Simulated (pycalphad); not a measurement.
An equivalent pycalphad script:

```python
from pycalphad import Database, equilibrium, calculate, variables as v
import numpy as np
db = Database('COST507.tdb')
comps = ['MG', 'CU', 'AL', 'VA']
phases = ['ALCU_DELTA', 'ALCU_EPSILON', 'ALCU_ETA', 'ALCU_PRIME', 'ALCU_THETA', 'ALCU_ZETA', 'ALMG_BETA', 'ALMG_EPS', 'ALMG_GAMMA', 'BCC_A2', 'CUMG2', 'FCC_A1', 'GAMMA_D83', 'GAMMA_H', 'HCP_A3', 'LAVES_C15', 'LAVES_C36', 'LIQUID', 'QPHASE', 'SPHASE', 'TAU', 'VPHASE']
eq = equilibrium(db, comps, phases, {v.X('CU'): 0.0026, v.X('AL'): 0.0022, v.T: np.arange(1050, 349, -25), v.P: 101325, v.N: 1}, output=['HM', 'SM'])
```

Computed with pycalphad from the COST 507 light-alloy database (1999), at 1 atm. The database dates from 1999; later assessments differ in places, in temperatures and in the compounds included. Phase fractions are per mole of atoms. Diffusion is slow at the low end, where real alloys seldom reach equilibrium.

Results at three of the temperatures:

```
T = 900.00 K, P = 101325 Pa, N = 1 mol of atoms
G = -40120 J/mol, H = 17867 J/mol, S = 64.43 J/(mol K)  (SER reference)
chemical potentials (J/mol): Mg -39916, Cu -88081, Al -75818
phase             fraction      x(Mg)      x(Cu)      x(Al)
HCP_A3              0.8924     0.9982   0.000103     0.0017
LIQUID              0.1076     0.9702     0.0233     0.0065
```

```
T = 550.00 K, P = 101325 Pa, N = 1 mol of atoms
G = -20296 J/mol, H = 6538 J/mol, S = 48.79 J/(mol K)  (SER reference)
chemical potentials (J/mol): Mg -20164, Cu -51867, Al -42445
phase             fraction      x(Mg)      x(Cu)      x(Al)
HCP_A3              0.9939     0.9993   9.14e-06   0.000702
LAVES_C15           0.0061     0.3336     0.4218     0.2445
```

```
T = 450.00 K, P = 101325 Pa, N = 1 mol of atoms
G = -15683 J/mol, H = 3800 J/mol, S = 43.30 J/(mol K)  (SER reference)
chemical potentials (J/mol): Mg -15554, Cu -47027, Al -37177
phase             fraction      x(Mg)      x(Cu)      x(Al)
HCP_A3              0.9931     0.9998   6.83e-07   0.000179
LAVES_C36           0.0062     0.3333     0.3695     0.2971
LAVES_C15           0.0008     0.3334     0.4195     0.2471
```

Changes of the phase set, refined by bisection:

```tsv
T (K)	phases above	phases below
919.6	liquid	hcp + liquid
776.1	hcp + liquid	hcp + LAVES_C15 + liquid
766.4	hcp + LAVES_C15 + liquid	hcp + LAVES_C15
500.0	hcp + LAVES_C15	hcp + LAVES_C15 + LAVES_C36
437.7	hcp + LAVES_C15 + LAVES_C36	hcp + LAVES_C36
```

Database names, with the compositions (at.%) that they take in these runs: LAVES_C15: Cu 41-46 Mg 33 Al 21-26; LAVES_C36: Cu 36 Mg 33 Al 30. HCP_A3 is hcp.
